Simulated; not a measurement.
# 1T-NiSeTe bilayer (AA) in a perpendicular field, part 2 of 2

What dipole does a perpendicular field induce in the 1T-NiSeTe bilayer (AA)? A positive field points along +c.

Plane-wave DFT, r2SCAN-D4, built-in PAW (the session's first sound run).

So far. Step 8 (Single point, field 0.35 V/Å): The dipole is 0.180 e·Å, 0.231 e·Å from its value without field. Step 9 (Response, atoms held): The induced dipole is that of a conductor 10.27 Å thick.

## (10) Same geometry, cutoff 420 eV, functional LDA

This step: plane-wave DFT, LDA, built-in PAW.

The geometry is kept and the functional is LDA; other changes against the main runs: SCF threshold 1.0e-10 → 1.0e-09 eV, cutoff 500 → 420, k-mesh 18×18×1 → 6×6×1 and no dispersion term, which doesn't act on the electrons.

Contents of input.yaml:

```yaml
crystal:
  lattice:
    - [3.6648676245, 0.0, 0.0]
    - [-1.8324338122, 3.1738684643, 0.0]
    - [0.0, 0.0, 25.7100621031]
  atoms:
    - { symbol: Te, position: [0.6666666667, 0.3333333333, 0.3500574975] }
    - { symbol: Ni, position: [0.0, 0.0, 0.4051591591] }
    - { symbol: Se, position: [0.3333333333, 0.6666666667, 0.4508103938] }
    - { symbol: Te, position: [0.6666666667, 0.3333333333, 0.5517425955] }
    - { symbol: Ni, position: [0.0, 0.0, 0.6040194342] }
    - { symbol: Se, position: [0.3333333333, 0.6666666667, 0.6499425025] }
kpoints:
  mp_grid: { grid: [6, 6, 1] }
hamiltonian:
  xc: lda
scf:
  occupations: { method: fermi_dirac, width: 0.05 }
  convergence: { dr2_threshold: 1.0e-09 }
efield:
  axis: 3
  dipole_correction: true
  ramp_position: 0.9572
  ramp_width: 0.0786
  amplitude: 0.1
output:
  write_potential: true
  write_density: true
  volumetric_format: npy
```

Started as:

```bash
dft run input.yaml --threads 4 --pin off --max-ram 12288MiB --backend cpu --events-out ev --progress --plain --runs-dir out
```

It took 5.2 s on 4 threads of Intel Xeon Platinum 8488C (Sapphire Rapids), shared host; peak memory 0.77 GiB.

Numbers from this step:

```yaml
energy_at_zero_smearing: -35968.9003 eV
dipole_along_the_normal: 0.02133 e·Å
```

The dipole is 0.0213 e·Å.

## (11) Same geometry, cutoff 420 eV, functional LDA (run 2)

The same run in the opposite field.

Changes to input.yaml since step 10:

```diff
@@ -24,3 +24,3 @@
   ramp_width: 0.0786
-  amplitude: 0.1
+  amplitude: -0.1
 output:
```

The job ended after 5 s (4 threads; peak memory 0.75 GiB; 18 s of CPU time).

The dipole is -0.112 e·Å.

## (12) Response at this level

This step: plane-wave DFT, LDA, built-in PAW; response to a field along the normal, atoms held.

The two signs of the field give the slope at this level.

This step gave:

```yaml
equivalent_conductor_thickness_p_eps_0ae: 10.35 Å
```

The induced dipole is that of a conductor 10.35 Å thick.

## (13) Same geometry, cutoff 420 eV, functional PBE

This step: plane-wave DFT, PBE, built-in PAW.

The geometry is kept and the functional is PBE; other changes against the main runs: SCF threshold 1.0e-10 → 1.0e-09 eV, cutoff 500 → 420, k-mesh 18×18×1 → 6×6×1 and no dispersion term, which doesn't act on the electrons.

Changes to input.yaml since step 11:

```diff
@@ -15,3 +15,3 @@
 hamiltonian:
-  xc: lda
+  xc: pbe
 scf:
@@ -24,3 +24,3 @@
   ramp_width: 0.0786
-  amplitude: -0.1
+  amplitude: 0.1
 output:
```

Run time: 4.7 s. Hardware: 4 threads; peak memory 0.78 GiB.

The dipole is 0.0208 e·Å.

## (14) Same geometry, cutoff 420 eV, functional PBE (run 2)

Changes to input.yaml since step 13:

```diff
@@ -24,3 +24,3 @@
   ramp_width: 0.0786
-  amplitude: 0.1
+  amplitude: -0.1
 output:
```

It took 4.8 s on 4 threads; peak memory 0.78 GiB; 17 s of CPU time.

The dipole is -0.112 e·Å.

## (15) Response at this level

This step: plane-wave DFT, PBE, built-in PAW; response to a field along the normal, atoms held.

The induced dipole is that of a conductor 10.35 Å thick.

## (16) Same geometry, cutoff 500 eV, functional r2SCAN

This step: plane-wave DFT, r2SCAN, built-in PAW.

The geometry is kept and the functional is r2SCAN; other changes against the main runs: SCF threshold 1.0e-10 → 1.0e-09 eV, k-mesh 18×18×1 → 6×6×1 and no dispersion term, which doesn't act on the electrons.

Changes to input.yaml since step 14:

```diff
@@ -15,3 +15,3 @@
 hamiltonian:
-  xc: pbe
+  xc: r2scan
 scf:
@@ -24,3 +24,3 @@
   ramp_width: 0.0786
-  amplitude: -0.1
+  amplitude: 0.1
 output:
```

The job ended after 11 s (4 threads; peak memory 1.3 GiB; 42 s of CPU time).

The dipole is 0.0135 e·Å.

## (17) Same geometry, cutoff 500 eV, functional r2SCAN (run 2)

Changes to input.yaml since step 16:

```diff
@@ -24,3 +24,3 @@
   ramp_width: 0.0786
-  amplitude: 0.1
+  amplitude: -0.1
 output:
```

Wall time 11 s (4 threads); peak memory 1.3 GiB; 42 s of CPU time.

The dipole is -0.119 e·Å.

## (18) Response at this level

This step: plane-wave DFT, r2SCAN, built-in PAW; response to a field along the normal, atoms held.

The induced dipole is that of a conductor 10.27 Å thick.

## (19) Same geometry, cutoff 420 eV, functional HSE06

This step: plane-wave DFT, HSE06, built-in PAW.

The geometry is kept and the functional is HSE06; other changes against the main runs: SCF threshold 1.0e-10 → 1.0e-09 eV, cutoff 500 → 420, k-mesh 18×18×1 → 6×6×1 and no dispersion term, which doesn't act on the electrons.

Changes to input.yaml since step 17:

```diff
@@ -15,3 +15,3 @@
 hamiltonian:
-  xc: r2scan
+  xc: hse06
 scf:
@@ -24,3 +24,3 @@
   ramp_width: 0.0786
-  amplitude: -0.1
+  amplitude: 0.1
 output:
```

Wall time 64 s (4 threads); peak memory 4.9 GiB; 4 min of CPU time.

The dipole is 0.00696 e·Å.

## (20) Same geometry, cutoff 420 eV, functional HSE06 (run 2)

Changes to input.yaml since step 19:

```diff
@@ -24,3 +24,3 @@
   ramp_width: 0.0786
-  amplitude: 0.1
+  amplitude: -0.1
 output:
```

The job ended after 60 s (4 threads; peak memory 4.9 GiB; 3.7 min of CPU time).

The dipole is -0.125 e·Å.

## (21) The series together

Times are for 4 threads of Intel Xeon Platinum 8488C (Sapphire Rapids), shared host. The runs compared:

```
no.  functional     field  dipole along the normal (e·Å)   time  memory (GiB)
  1         lda   0.1 V/Å                        0.02133  5.2 s          0.77
  2         lda  -0.1 V/Å                        -0.1117    5 s          0.75
  3         pbe   0.1 V/Å                        0.02077  4.7 s          0.78
  4         pbe  -0.1 V/Å                        -0.1123  4.8 s          0.78
  5      r2scan   0.1 V/Å                        0.01351   11 s           1.3
  6      r2scan  -0.1 V/Å                        -0.1186   11 s           1.3
  7       hse06   0.1 V/Å                       0.006961   64 s           4.9
  8       hse06  -0.1 V/Å                        -0.1249   60 s           4.9
```

## (22) Response at this level

This step: plane-wave DFT, HSE06, built-in PAW; response to a field along the normal, atoms held.

The induced dipole is that of a conductor 10.26 Å thick.

## (23) Varying the input

This step: plane-wave DFT, r2SCAN-D4, built-in PAW.

A run with a changed input: it repeats the earlier run at 0.1 V/Å with scf.n_extra_bands to 8, scf.mixing.algorithm to anderson and scf.mixing.beta to 0.3.

input.yaml, the sections that differ from step 20:

```yaml
kpoints:
  mp_grid: { grid: [18, 18, 1] }
  band_path:
    path: [[0, 0, 0], [0.5, 0, 0], [0.33333333, 0.33333333, 0], [0, 0, 0]]
    npoints: 16
hamiltonian:
  xc: r2scan
  dispersion: d4
scf:
  occupations: { method: fermi_dirac, width: 0.05 }
  convergence: { dr2_threshold: 1.0e-10 }
  n_extra_bands: 8
  mixing: { algorithm: anderson, beta: 0.3 }
efield:
  axis: 3
  dipole_correction: true
  ramp_position: 0.9572
  ramp_width: 0.0786
  amplitude: 0.1
# crystal, output: as in step 20
```

Run time: 53 s. Hardware: 4 threads; peak memory 1.7 GiB; 3.4 min of CPU time.

Numbers from this step:

```
energy at zero smearing : -36638.6514 eV
dipole along the normal : 0.01449 e·Å
```

The electronic bands at the labelled points (eV, zero at the Fermi level):

```
  point  band 47  band 48  band 49  band 50  band 51  band 52  band 53  band 54
      Γ    -0.21     0.09     0.09     0.82     1.58     1.58     1.86     1.86
halfway    -1.26    -1.15    -0.95    -0.24     0.03     1.23     1.29     1.80
      M    -2.29    -2.27    -1.99    -1.27     0.55     1.04     1.22     1.75
halfway    -2.21    -2.07    -1.69    -1.48     0.25     0.51     1.00     1.53
      K    -2.08    -1.95    -1.88    -1.71    -0.32     0.43     0.91     1.59
halfway    -1.58    -1.50    -0.94    -0.40     0.51     0.57     0.92     1.64
      Γ    -0.21     0.09     0.09     0.82     1.58     1.58     1.86     1.86
```

```
                     quantity  this run  earlier run  difference
dipole along the normal (e·Å)   0.01449      0.01449     -2.4e-6
```

The dipole moves by under 0.5 % or 5e-5 e·Å. The run took 18 SCF cycles against 16.

Of the bands kept, 4 cross the Fermi level on this path.

## (24) A changed input

An input spoilt on purpose, to show how the run answers: it repeats the earlier run at 0.1 V/Å with scf.occupations from method: fermi_dirac, width: 0.05 to method: fermi_dirac, width: 2.0, and scf.max_iter set to 80.

Changes to input.yaml since step 23:

```diff
@@ -21,6 +21,5 @@
 scf:
-  occupations: { method: fermi_dirac, width: 0.05 }
+  occupations: { method: fermi_dirac, width: 2.0 }
   convergence: { dr2_threshold: 1.0e-10 }
-  n_extra_bands: 8
-  mixing: { algorithm: anderson, beta: 0.3 }
+  max_iter: 80
 efield:
```

The job ended after 3.2 min (4 threads; peak memory 3.7 GiB).

```
                     quantity  this run  earlier run  difference
dipole along the normal (e·Å)    0.1002      0.01449       0.086
```

It moves by +0.0857 e·Å.

With this change the program also warns of density in the ramp of the sawtooth; these numbers are not the system's.

## (25) What came out

```json
{
  "gap without field": "none",
  "work function, upper face": "5.34 eV",
  "step between the vacuum levels": "0.802 eV",
  "equivalent conductor thickness, atoms held": "10.3 Å",
  "equivalent conductor thickness, LDA": "10.3 Å",
  "equivalent conductor thickness, PBE": "10.4 Å",
  "equivalent conductor thickness, r2SCAN": "10.3 Å",
  "equivalent conductor thickness, HSE06": "10.3 Å"
}
```

In words: The induced dipole equals that of a perfect conductor 10.27 Å thick, while the outer atoms lie 7.71 Å apart. The two faces differ: the vacuum level above lies 0.80 eV higher than the one below. Across the functionals the thickness runs from 10.26 to 10.35 Å; those runs use a coarser k-mesh, so they are to be compared with each other. There is no gap over 0.03 eV, with or without the field. The main runs have no spin polarisation; a magnetic state could lie lower and would change these results. Spin-orbit coupling is left out, which matters for the bands of elements this heavy.

[Logs are printed without paths, hosts, clocks, repeated set-up lines and the standing remarks that a program may print on its own settings, such as how far it seeks lower states.]

[Hosts, paths, dates, database ids (printed as entryN), source tags and the programs' standing remarks are cut or masked in the printed files.]

[Maps of the electrostatic potential energy from the program leave out the sawtooth potential of an applied field or a dipole correction, so their vacuum need not be flat; planar profiles and work functions include it.]
